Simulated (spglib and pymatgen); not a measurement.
The cell below is in an arbitrary setting: basis, origin, orientation and order of atoms are not standard.

```
CELL_PARAMETERS angstrom
    -13.79806   -14.22330   -14.46148
      8.21982     8.39404    11.17797
      1.79142     6.37775     5.65630
ATOMIC_POSITIONS crystal
  Mg 0.83446 0.15163 0.67998
  Mg 0.83446 0.65163 0.67998
  Nd 0.33446 0.31677 0.17998
  Nd 0.33446 0.98649 0.17998
  Sn 0.33446 0.78509 0.17998
  Sn 0.33446 0.51817 0.17998
```

What is the symmetry of this crystal? Give space group, standard cell and sites.

Tetragonal, point group 4/mmm, Pearson symbol tI12; the primitive cell holds 6 atoms. Sites, in one of the equivalent choices of origin:

Space group I4/mmm (No. 139); a = b = 4.5023 Å, c = 16.2164 Å, α = β = γ = 90.00°

```tsv
atom	site	symmetry	x	y	z
Nd	4e	4mm	0.0000	0.0000	0.3349
Mg	4c	mmm.	0.0000	0.5000	0.0000
Sn	4e	4mm	0.0000	0.0000	0.1335
```

Coordinates from mp-1077034 of the Materials Project (computed, not measured). By spglib and pymatgen, symprec 0.01 Å.
